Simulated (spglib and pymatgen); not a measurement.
Consider the following.

```
CELL_PARAMETERS angstrom
      5.59176    -3.78918     0.00000
      5.59176     3.78918     0.00000
      0.00000     0.00000     7.77825
ATOMIC_POSITIONS crystal
  La 0.00000 0.00000 0.00000
  La 0.00000 0.00000 0.50000
  La 0.06944 0.47578 0.75000
  La 0.93056 0.52422 0.25000
  La 0.47578 0.06944 0.25000
  La 0.52422 0.93056 0.75000
  Ta 0.50000 0.50000 0.00000
  Ta 0.50000 0.50000 0.50000
  O  0.89375 0.84601 0.75000
  O  0.10625 0.15399 0.25000
  O  0.84601 0.89375 0.25000
  O  0.15399 0.10625 0.75000
  O  0.81013 0.43877 0.96745
  O  0.18987 0.56123 0.03255
  O  0.18987 0.56123 0.46745
  O  0.81013 0.43877 0.53255
  O  0.43877 0.81013 0.03255
  O  0.56123 0.18987 0.96745
  O  0.56123 0.18987 0.53255
  O  0.43877 0.81013 0.46745
  O  0.56245 0.43755 0.25000
  O  0.43755 0.56245 0.75000
```

**Question.** Reduce this cell to its standard setting and name the space group.

**Answer.** Orthorhombic, point group mmm, Pearson symbol oS44; the primitive cell holds 22 atoms. Sites, in one of the equivalent choices of origin:

Space group Cmcm (No. 63); a = 11.1835 Å, b = 7.5784 Å, c = 7.7782 Å, α = β = γ = 90.00°

```tsv
atom	site	symmetry	x	y	z
La	4a	2/m..	0.0000	0.0000	0.0000
La	8g	..m	0.2274	0.2968	0.2500
Ta	4b	2/m..	0.0000	0.5000	0.0000
O	8g	..m	0.1301	0.0239	0.2500
O	16h	1	0.3756	0.1857	0.0325
O	4c	m2m	0.0000	0.4375	0.2500
```

The structure is the DFT-relaxed one (GGA, GGA+U or r2SCAN) of Materials Project entry mp-31415. Analysis: spglib and pymatgen, 0.01 Å.
